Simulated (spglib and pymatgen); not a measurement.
BaSrDySbO6: a form to analyse

```yaml
crystal:
  lattice:
    - [0.00000, 4.23126, 4.23126]
    - [4.23126, 0.00000, 4.23126]
    - [4.23126, 4.23126, 0.00000]
  atoms:
    - { symbol: Ba, position: [0.75000, 0.75000, 0.75000] }
    - { symbol: Sr, position: [0.25000, 0.25000, 0.25000] }
    - { symbol: Dy, position: [0.00000, 0.00000, 0.00000] }
    - { symbol: Sb, position: [0.50000, 0.50000, 0.50000] }
    - { symbol: O, position: [0.73707, 0.26293, 0.26293] }
    - { symbol: O, position: [0.73707, 0.73707, 0.26293] }
    - { symbol: O, position: [0.26293, 0.73707, 0.73707] }
    - { symbol: O, position: [0.26293, 0.26293, 0.73707] }
    - { symbol: O, position: [0.26293, 0.73707, 0.26293] }
    - { symbol: O, position: [0.73707, 0.26293, 0.73707] }
```

Question: Give it as an XYZ file.

Answer: 
```xyz
10
Lattice="0.0000 4.2313 4.2313 4.2313 0.0000 4.2313 4.2313 4.2313 0.0000" Properties=species:S:1:pos:R:3 pbc="T T T"
Ba     6.3469     6.3469     6.3469
Sr     2.1156     2.1156     2.1156
Dy     0.0000     0.0000     0.0000
Sb     4.2313     4.2313     4.2313
O      2.2251     4.2313     4.2313
O      4.2313     4.2313     6.2375
O      6.2375     4.2313     4.2313
O      4.2313     4.2313     2.2251
O      4.2313     2.2251     4.2313
O      4.2313     6.2375     4.2313
```

Structure: Materials Project mp-1519060, relaxed with DFT. By spglib and pymatgen, symprec 0.01 Å.
